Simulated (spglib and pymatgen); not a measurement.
Space group Pnma (No. 62); a = 5.665 Å, b = 7.612 Å, c = 13.042 Å, α = β = γ = 90.00°

```tsv
atom	site	symmetry	x	y	z
Na	4c	.m.	0.2270	0.2500	0.6073
Na	8d	1	0.2300	0.5396	0.3206
Mo	4c	.m.	0.2093	0.2500	0.0840
O	4c	.m.	0.1758	0.7500	0.4558
O	8d	1	0.3106	0.0576	0.1506
O	4c	.m.	0.3905	0.2500	0.4211
F	4c	.m.	0.0021	0.2500	0.7672
```

Primitive lattice vectors (Å):
```
 5.6647   0.0000   0.0000
 0.0000   7.6120   0.0000
 0.0000   0.0000  13.0421
```

Q: Compute the reciprocal basis b1, b2, b3 (a_i·b_j = 2π δ_ij).

A: rows in 1/Å:
```
1.1092  0.0000  0.0000
0.0000  0.8254  0.0000
0.0000  0.0000  0.4818
```

Zone volume 0.4411 Å⁻³.

Q: How many irreducible k-points remain of a Γ-centred 8×6×4 mesh, with time reversal?

A: 60 of 192.

Coordinates from mp-1194849 of the Materials Project (computed, not measured). Worked out with spglib and pymatgen to 0.01 Å.
